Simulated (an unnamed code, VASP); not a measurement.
# Cross-check of WS2 between VASP and the unnamed code, part 2 of 2

Wanted: the spread between two codes on one cell, functional and k mesh. The structure shown is the end of the VASP relaxation below.

VASP 6.6.1 and the unnamed code.

So far: The starting structure; VASP: relaxation, PBE; the unnamed code: single point, PBE; Comparison; Other set-ups.

### 6. VASP: band structure, PBE

Level of this step: PBE, no spin polarisation; plane waves and PAW (W_sv_GW, S_GW) (VASP).

A single point gives forces, pressure and levels at one fixed geometry, so differences don't come from the geometry; what else differs is listed under the comparison.

INCAR reads:

```
SYSTEM = WS2
PREC = Accurate
ENCUT = 340
EDIFF = 1E-08
NELM = 100
ISMEAR = 0
SIGMA = 0.01
LREAL = .FALSE.
ALGO = Normal
GGA = PE
NBANDS = 19
LASPH = .TRUE.
LORBIT = 11
LWAVE = .TRUE.
LCHARG = .FALSE.
KPAR = 8
```

POSCAR reads:

```
WS2
1.0
    3.6013567800      0.0000000000      0.0000000000
   -1.8006783900      3.1188664596      0.0000000000
    0.0000000000      0.0000000000     12.0000000000
W S
1 2
Direct
    0.3333333333      0.6666666667      0.5000000000
    0.6666666667      0.3333333333      0.6204233154
    0.6666666667      0.3333333333      0.3795766847
```

KPOINTS reads:

```
Automatic mesh
0
Gamma
9 9 1
0 0 0
```

KPOINTS_OPT reads:

```
Line mode
12
Line-mode
Reciprocal
  0.00000000   0.00000000   0.00000000 GAMMA
  0.50000000   0.00000000   0.00000000 M

  0.50000000   0.00000000   0.00000000 M
  0.33333333   0.33333333   0.00000000 K

  0.33333333   0.33333333   0.00000000 K
  0.00000000   0.00000000   0.00000000 GAMMA

  0.00000000   0.00000000   0.00000000 GAMMA
  0.00000000   0.00000000   0.50000000 A

  0.00000000   0.00000000   0.50000000 A
  0.50000000   0.00000000   0.50000000 L

  0.50000000   0.00000000   0.50000000 L
  0.33333333   0.33333333   0.50000000 H

  0.33333333   0.33333333   0.50000000 H
  0.00000000   0.00000000   0.50000000 A

  0.50000000   0.00000000   0.50000000 L
  0.50000000   0.00000000   0.00000000 M

  0.33333333   0.33333333   0.00000000 K
  0.33333333   0.33333333   0.50000000 H
```

PAW data sets: W_sv_GW and S_GW (PBE family, release 64).

The run is started by

```bash
> mpirun -np 8 vasp_std
```

Numbers of over 12 decimals in the logs are rounded to 6 here.

Log:

```text
[banner, memory and clock lines left out]
running    8 mpi-ranks, on    1 nodes
[...]
[... a notice as in an earlier step ...]

 LDA part: xc-table for (Slater+PW92), standard interpolation
 POSCAR, INCAR and KPOINTS ok, starting setup
[...]
entering main loop
       N       E                     dE             d eps       ncg     rms          rms(c)
DAV:   1     0.169299482459E+03    0.16930E+03   -0.11347E+04   584   0.818E+02
DAV:   2    -0.163275412454E+02   -0.18563E+03   -0.18322E+03   680   0.247E+02
DAV:   3    -0.281441934924E+02   -0.11817E+02   -0.11753E+02   648   0.657E+01
DAV:   4    -0.283484021764E+02   -0.20421E+00   -0.20257E+00   703   0.800E+00
[...]
DAV:  22    -0.244341981161E+02   -0.21905E-05   -0.74538E-07   530   0.339E-03    0.120E-02
DAV:  23    -0.244341980977E+02    0.18384E-07   -0.43245E-08   615   0.104E-03    0.241E-03
DAV:  24    -0.244341980969E+02    0.81945E-09   -0.60570E-08   479   0.108E-03
   1 F= -.24434198E+02 E0= -.24434059E+02  d E =-.278243E-03
 Start KPOINTS_OPT (optional k-point list driver)
k-point batch [1-12\108]
       N       E                     dE             ncg
DAV:   1    -0.351620432274E+04   -0.76906E+04      616
DAV:   2    -0.569566030067E+04   -0.21795E+04      679
DAV:   3    -0.584153788279E+04   -0.14588E+03      610
DAV:   4    -0.584527823963E+04   -0.37404E+01      670
DAV:   5    -0.584532507484E+04   -0.46835E-01      622
DAV:   6    -0.584532644229E+04   -0.13674E-02      683
DAV:   7    -0.584532645525E+04   -0.12963E-04      635
DAV:   8    -0.584532645550E+04   -0.25152E-06      667
DAV:   9    -0.584532645550E+04   -0.30268E-08      534
[...]
k-point batch [97-108\108]
       N       E                     dE             ncg
DAV:   1    -0.392952991004E+04   -0.13220E+05      640
DAV:   2    -0.578228479168E+04   -0.18528E+04      699
DAV:   3    -0.588366744730E+04   -0.10138E+03      637
DAV:   4    -0.588601460082E+04   -0.23472E+01      675
DAV:   5    -0.588603272531E+04   -0.18124E-01      607
DAV:   6    -0.588603300122E+04   -0.27591E-03      694
DAV:   7    -0.588603300322E+04   -0.19958E-05      612
DAV:   8    -0.588603300326E+04   -0.41396E-07      662
DAV:   9    -0.588603300326E+04   -0.39563E-09      513
 writing wavefunctions
```

Parts of OUTCAR (step 6):

```text
  Total      -10.2571428    -10.2571428     -0.4530001      0.0000000     -0.0000000      0.0000000
  in kB     -121.9250122   -121.9250122     -5.3847398      0.0000000     -0.0000000      0.0000000
  external PRESSURE =     -83.0782548 kB  Pullay stress =       0.0000000 kB

 POSITION                                       TOTAL-FORCE (eV/Angst)
 -----------------------------------------------------------------------------------
     -0.00000      2.07924      6.00000        -0.000000      0.000000      0.000000
      1.80068      1.03962      7.44508         0.000000     -0.000000      0.073094
      1.80068      1.03962      4.55492         0.000000      0.000000     -0.073094
 -----------------------------------------------------------------------------------
    total drift:                                0.000001     -0.000001     -0.000001

  FREE ENERGIE OF THE ION-ELECTRON SYSTEM (eV)
  ---------------------------------------------------
  free  energy   TOTEN  =       -24.4341980969 eV

  energy  without entropy=      -24.4339198540  energy(sigma->0) =      -24.43405898

[... 3 further parts left out ...]
[key lines of the parts left out:]
E-fermi :  -0.1890
```

### 7. The unnamed code: band structure, PBE

The same cell, functional, mesh and smearing now go to the unnamed code, which takes its cutoff from its data sets.

input.yaml reads:

```yaml
crystal:
  lattice:
    - [3.60135678, 0.0, 0.0]
    - [-1.80067839, 3.1188664596, 0.0]
    - [0.0, 0.0, 12.0]
  atoms:
    - { symbol: W, position: [0.3333333333, 0.6666666667, 0.5] }
    - { symbol: S, position: [0.6666666667, 0.3333333333, 0.6204233154] }
    - { symbol: S, position: [0.6666666667, 0.3333333333, 0.3795766847] }
hamiltonian:
  xc: pbe
  pseudopotentials: { kind: paw }
kpoints:
  mp_grid: { grid: [9, 9, 1] }
  band_path:
    path:
      - [0.0, 0.0, 0.0]
      - [0.13636, 0.0, 0.0]
      - [0.31818, 0.0, 0.0]
      - [0.5, 0.0, 0.0]
      - [0.4697, 0.06061, 0.0]
      - [0.40909, 0.18182, 0.0]
      - [0.34848, 0.30303, 0.0]
      - [0.30303, 0.30303, 0.0]
      - [0.18182, 0.18182, 0.0]
      - [0.06061, 0.06061, 0.0]
      - [0.0, 0.0, 0.0]
      - [0.0, 0.0, 0.18182]
      - [0.0, 0.0, 0.36364]
      - [0.0, 0.0, 0.5]
      - [0.13636, 0.0, 0.5]
      - [0.31818, 0.0, 0.5]
      - [0.5, 0.0, 0.5]
      - [0.4697, 0.06061, 0.5]
      - [0.40909, 0.18182, 0.5]
      - [0.34848, 0.30303, 0.5]
      - [0.30303, 0.30303, 0.5]
      - [0.18182, 0.18182, 0.5]
      - [0.06061, 0.06061, 0.5]
      - [0.5, 0.0, 0.5]
      - [0.5, 0.0, 0.31818]
      - [0.5, 0.0, 0.13636]
      - [0.5, 0.0, 0.0]
      - [0.33333, 0.33333, 0.13636]
      - [0.33333, 0.33333, 0.31818]
      - [0.33333, 0.33333, 0.5]
    npoints: 1
scf:
  occupations: { method: gaussian, width: 0.01 }
  n_extra_bands: 7
output:
  forces: true
  eigenvalues: true
  write_density: true
  write_potential: true
  elf: true
  volumetric_format: npy
```

The run is started by

```bash
> dft run input.yaml --threads 2 --pin off --max-ram 4608MiB --backend cpu --events-out ev --progress --plain --runs-dir out
```

Log:

```text
[...]
Crystal: 3 atoms, lattice volume = 134.786 Å³
Basis set: ecut = 420 eV, 2573 PW (Γ), exchange–correlation on 50×50×162 points (8 copies of the dense FFT grid, shifted against one another)
Bands: 20, of which v1, the nominal top of the filled ones, is band 13 counted from 1 (12 counted from 0)
Symmetry: 12 space group operations
[...]
k-points: 12 of 81 (time reversal used)
[...]
--- Band table (eV; the first three rows and the last of 12) ---
  k-point 0: bands = [... 9 lower, -1.3669, -1.3669, 0.0499, 1.6129, 2.9408, 2.9408, 3.4046, 3.4046, ... 3 higher]
  k-point 1: bands = [... 9 lower, -1.6376, -1.5487, 0.1488, 1.3377, 2.8564, 3.2124, 3.2469, 3.3275, ... 3 higher]
  k-point 2: bands = [... 9 lower, -2.1501, -1.9358, 0.1063, 0.6977, 2.8956, 3.0650, 3.2040, 3.8176, ... 3 higher]
  k-point 11: bands = [... 9 lower, -2.8387, -1.7597, -0.5044, 0.4538, 1.3331, 3.6556, 4.4483, 4.5307, ... 3 higher]
[key lines of the parts left out:]
SCF converged after 8 iterations
Free energy (F): -12190.159420 eV
Fermi energy:    1.345026 eV
```

The job ended after 4 s (2 threads of AMD EPYC 7B13 (Zen 3), shared host; peak memory 0.42 GiB; 7.5 s of CPU time).

### 8. Side by side

What differs besides the data sets and the points named for the pairs above, as far as they apply: the cutoff is 420 eV in the unnamed code and 340 eV in VASP. Total energies have different zeros and are not compared.

Forces (eV/Å; atoms numbered as in POSCAR):

```
atom       unnamed x, y, z          VASP x, y, z
  W1   0.000, 0.000, 0.000   0.000, 0.000, 0.000
  S2   0.000, 0.000, 0.064   0.000, 0.000, 0.073
  S3  0.000, 0.000, -0.064  0.000, 0.000, -0.073
```

The forces differ by 4.2 meV/Å r.m.s., which is 12.3 % of the r.m.s. force of 0.03 eV/Å (both taken over all components). Levels from 3 eV below to 2 eV above the Fermi level differ by 1 meV r.m.s. and 2 meV at most; each VASP level is matched to the nearest of the unnamed code, which flatters the figure a little.

### 9. What came out

```json
{
 "r.m.s. force difference (single point, PBE)": "40 meV/Å",
 "r.m.s. difference of levels near the Fermi level (band structure, PBE)": "1.1 meV"
}
```

**Reading.** The r.m.s. force difference is 40 meV/Å (single point, PBE), beyond the 12 meV/Å picked in this series as the mark of a large difference. VASP's data sets differ among the pairs, so a change from pair to pair isn't the functional's or the coupling's alone. For single point, PBE, no further run moves any of the tabulated differences by more than a quarter of its size. Such differences can come from data sets, numerical settings and the points named under the comparisons, not from the functional's error against experiment.

[Lines on the potential files, build, host, timing and source positions are cut from VASP's logs without a mark.]

[Logs are printed without paths, hosts, clocks, repeated set-up lines and the standing remarks that a program may print on its own settings, such as how far it seeks lower states.]

[Hosts, paths, dates, database ids (printed as entryN), source tags and the programs' standing remarks are cut or masked in the printed files.]
